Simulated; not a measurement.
# Cu/BN/Cu: predicting the conductance of a thicker barrier

Set-up. Plane waves with PAW datasets, PBE. Interfaces are relaxed in a short slab (with D3(BJ) where the barrier is layered), set between ideal electrode layers that go on as semi-infinite leads, and the zero-bias conductance G at 300 K comes from T(E) on a typed mesh. The error is the largest of the program's estimates from energy step, mesh, the leads' potential steps and neutrality; its separate bound for narrow resonances between the energies solved isn't counted and can be far larger. The lower electrode is Cu (fcc 111), the upper Cu (fcc 111) and the barrier BN (zinc blende 111), on a net of side 2.567 Å; d is the distance between the electrodes' last planes.

The runs shown:

```tsv
planes in the barrier	d (Å)	G (S/m²)	error (%)	lead step (meV)
4	6.59	2.34e14	5	24
6	8.70	8.65e13	7	25
8	10.80	3.46e13	11	25
10	12.91	1.45e13	15	26
12	15.02	5.99e12	20	26
14	17.13	2.41e12	24	26
18	21.34	3.64e11	32	26
```

Q: A further run has 20 planes, d = 23.45 Å. Fit G ∝ exp(−βd) to the rows shown and predict its conductance.

Working: Take y = ln G: 33.09, 32.09, 31.17, 30.31, 29.42, 28.51 and 26.62. The means are d = 13.21 Å and y = 30.17; Σ(Δd Δy) = −67.17 and Σ(Δd)² = 154.80, so the slope is −0.434 Å⁻¹ (β = 0.434 Å⁻¹). At d = 23.45 Å, y = 30.17 − 0.434 × 10.24 = 25.73, or G = 1.50e11 S/m².

**The withheld run.** The run gave 1.39e11 S/m², with an error estimate of 36 % and a lead step of 26 meV. The prediction is 1.08 times that, a miss under 10 %.

Caveats: The interfaces are ideal, one cell wide, strained to a common net and relaxed from one registry with their symmetry kept. PBE's gaps are too small, so true decay constants are likely larger where the Fermi level lies deep in a gap. No spin-orbit coupling, phonons, disorder or image charges enter. The rows shown are chosen by tests on error estimates (under 100 to 120 %), lead steps (under 150 meV, though the program warns over 25), intact interfaces and, for fits, a steady trend in the rows shown; the data set holds 414 series of this kind, and not all pass.

Wall times in the study that this comes from, which may hold more runs than are used here (PBE, cutoff 420 eV), all on 4 threads of Arm Neoverse V2, shared host:

| run | formula | atoms | k-mesh | wall time |
| --- | --- | --- | --- | --- |
| cell relaxation | Cu | 3 | 18×18×5 | 7.5 s |
| relaxation of atoms | Cu2BN | 16 | 12×12×1 | 60 s |
| SCF and transmission | Cu8BN | 20 | 12×12×1 | 73 s |
| SCF and transmission | Cu16B3N3 | 22 | 12×12×1 | 81 s |
| SCF and transmission | Cu4BN | 24 | 12×12×1 | 96 s |
| SCF and transmission | Cu16B5N5 | 26 | 12×12×1 | 95 s |
| SCF and transmission | Cu8B3N3 | 28 | 12×12×1 | 1.7 min |
| SCF and transmission | Cu16B7N7 | 30 | 12×12×1 | 2 min |
| SCF and transmission | Cu16B9N9 | 34 | 12×12×1 | 2.2 min |
| SCF and transmission | Cu8B5N5 | 36 | 12×12×1 | 2.4 min |

[Logs are printed without paths, hosts, clocks, repeated set-up lines and the standing remarks that a program may print on its own settings, such as how far it seeks lower states.]
